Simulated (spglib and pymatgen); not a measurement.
# VP2O7: a form to analyse

```
CELL_PARAMETERS angstrom
      4.80079     0.00000     0.00000
      0.00000     7.88827     0.00000
     -1.90546     0.00000     6.62346
ATOMIC_POSITIONS crystal
  V  0.78760 0.00160 0.27330
  V  0.21240 0.50160 0.72670
  P  0.23340 0.23360 0.10300
  P  0.76660 0.73360 0.89700
  P  0.39280 0.81860 0.50810
  P  0.60720 0.31860 0.49190
  O  0.58860 0.82790 0.36790
  O  0.41140 0.32790 0.63210
  O  0.86230 0.83600 0.08710
  O  0.13770 0.33600 0.91290
  O  0.42440 0.08310 0.09090
  O  0.57560 0.58310 0.90910
  O  0.41230 0.36190 0.27040
  O  0.58770 0.86190 0.72960
  O  0.97030 0.17820 0.17040
  O  0.02970 0.67820 0.82960
  O  0.15650 0.94980 0.46130
  O  0.84350 0.44980 0.53870
  O  0.27920 0.64050 0.51370
  O  0.72080 0.14050 0.48630
```

Q: Write the same structure as an XYZ file.

A: 
```xyz
20
Lattice="4.8008 0.0000 0.0000 0.0000 7.8883 0.0000 -1.9055 0.0000 6.6235" Properties=species:S:1:pos:R:3 pbc="T T T"
V      3.2603     0.0126     1.8102
V     -0.3650     3.9568     4.8133
P      0.9242     1.8427     0.6822
P      1.9711     5.7868     5.9412
P      0.9176     6.4573     3.3654
P      1.9777     2.5132     3.2581
O      2.1247     6.5307     2.4368
O      0.7706     2.5866     4.1867
O      3.9738     6.5946     0.5769
O     -1.0784     2.6505     6.0466
O      1.8642     0.6555     0.6021
O      1.0311     4.5997     6.0214
O      1.4641     2.8548     1.7910
O      1.4312     6.7989     4.8325
O      4.3335     1.4057     1.1286
O     -1.4382     5.3498     5.4948
O     -0.1277     7.4923     3.0554
O      3.0230     3.5481     3.5681
O      0.3615     5.0524     3.4025
O      2.5338     1.1083     3.2210
```

The structure is the DFT-relaxed one (GGA, GGA+U or r2SCAN) of Materials Project entry mp-25294. By spglib and pymatgen, symprec 0.01 Å.
